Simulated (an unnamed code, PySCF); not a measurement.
CCl₂F₂, SMILES FC(F)(Cl)Cl.

Coordinates come from a PBE-D3(BJ)/def2-SVP optimisation.

Vertical ionisation energy (IE) and electron affinity (EA) in eV. Rows of orbital energies are one-electron estimates. Where ΔSCF, EOM or ADC give a negative EA the extra electron is unbound and the value depends on the basis.

```csv
level,IE,EA
"−ε(HOMO), −ε(LUMO), ωB97X/def2-TZVP (PySCF)",11.93,-1.37
"−ε(HOMO), −ε(LUMO), PBE/def2-TZVP (PySCF)",7.94,2.06
"ΔSCF, CAM-B3LYP/def2-SVPD (unnamed code), final states of multiplicity 2 and 2",12.22,-0.78
"ΔSCF, PBE/def2-SVPD (unnamed code), final states of multiplicity 2 and 2",11.55,-0.60
```

Q: What vertical singlet–triplet gap does ΔSCF give with CAM-B3LYP/def2-SVPD (unnamed code) and with PBE/def2-SVPD (unnamed code)? (The exact figures need the calculation; the answer reports its results.)

A: 6.39 and 5.81 eV (triplet above singlet where positive).
